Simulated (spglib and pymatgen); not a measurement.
Space group P-6m2 (No. 187); a = b = 5.314 Å, c = 4.766 Å, α = β = 90.00°, γ = 120.00°

| atom | site | symmetry | x | y | z |
|---|---|---|---|---|---|
| K | 1e | -6m2 | 0.6667 | 0.3333 | 0.0000 |
| Sr | 1d | -6m2 | 0.3333 | 0.6667 | 0.5000 |
| C | 1b | -6m2 | 0.0000 | 0.0000 | 0.5000 |
| O | 3k | mm2 | 0.2832 | 0.1416 | 0.5000 |
| F | 1c | -6m2 | 0.3333 | 0.6667 | 0.0000 |

**Question.** Compute the powder pattern for Ag Kα radiation (λ = 0.560885 Å).

**Answer.** Simulated powder pattern, Ag Kα, λ = 0.560885 Å (kinematic, ideal powder, no thermal factors, no anomalous dispersion; the 30 strongest lines at most, above 1 %, up to 2θ = 30°):

```csv
2θ (°),d (Å),I/Imax (%),hkl
6.75,4.766,46,(0001)
6.99,4.602,61,(1 0 -1 0)
9.72,3.311,100,(1 0 -1 1)
12.12,2.657,83,(1 1 -2 0)
13.52,2.383,42,(0002)
13.88,2.321,3.8,(1 1 -2 1)
14.00,2.301,44,(2 0 -2 0)
15.23,2.116,20,(1 0 -1 2)
15.56,2.072,71,(2 0 -2 1)
18.19,1.774,51,(1 1 -2 2)
18.56,1.739,16,(2 1 -3 0)
19.51,1.655,32,(2 0 -2 2)
19.76,1.634,24,(2 1 -3 1)
21.07,1.534,15,(3 0 -3 0)
21.52,1.502,12,(1 0 -1 3)
23.03,1.405,17,(2 1 -3 2)
24.37,1.329,16,(2 2 -4 0)
24.77,1.307,16,(2 0 -2 3)
25.11,1.290,17,(3 0 -3 2)
25.32,1.280,4.8,(2 2 -4 1)
25.38,1.276,6.2,(3 1 -4 0)
26.29,1.233,15,(3 1 -4 1)
27.22,1.192,4.1,(0004)
27.66,1.173,9.6,(2 1 -3 3)
27.97,1.160,20,(2 2 -4 2)
28.14,1.154,3.5,(1 0 -1 4)
28.22,1.151,3.8,(4 0 -4 0)
28.86,1.125,8.2,(3 1 -4 2)
29.04,1.118,8.1,(4 0 -4 1)
29.89,1.087,10,(1 1 -2 4)
```

The structure is the DFT-relaxed one (GGA, GGA+U or r2SCAN) of Materials Project entry mp-865427. By spglib and pymatgen, symprec 0.01 Å.
